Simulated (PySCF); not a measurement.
Gas-phase reaction: InCl3 + 3 ClF ⇌ InF3 + 3 Cl2

Energies from PySCF (xtb for GFN2), thermal terms from the rigid-rotor harmonic-oscillator model, ideal gas at 1 bar. † marks an energy on the PBE0/def2-TZVP geometry and frequencies; other levels use their own. MP2 freezes the core. All species are closed-shell singlets. B3LYP is the form with VWN-RPA correlation. In: scalar-relativistic def2 core potential, no spin-orbit coupling. MP2 isn't extrapolated to the basis-set limit.

MP2/def2-SVP† gives ΔH°(298 K) = -176 kJ.

**Question.** What do GFN2-xTB, B3LYP/def2-TZVP†, PBE0/def2-QZVP† give?

**Answer.** GFN2-xTB: -142 kJ; B3LYP/def2-TZVP†: -188 kJ; PBE0/def2-QZVP†: -189 kJ. For scale, ΔH°(298 K) is -176 kJ at this level, -178 kJ at ωB97M-V/def2-TZVP†, and runs from -195 to -142 kJ over the 18 levels computed.
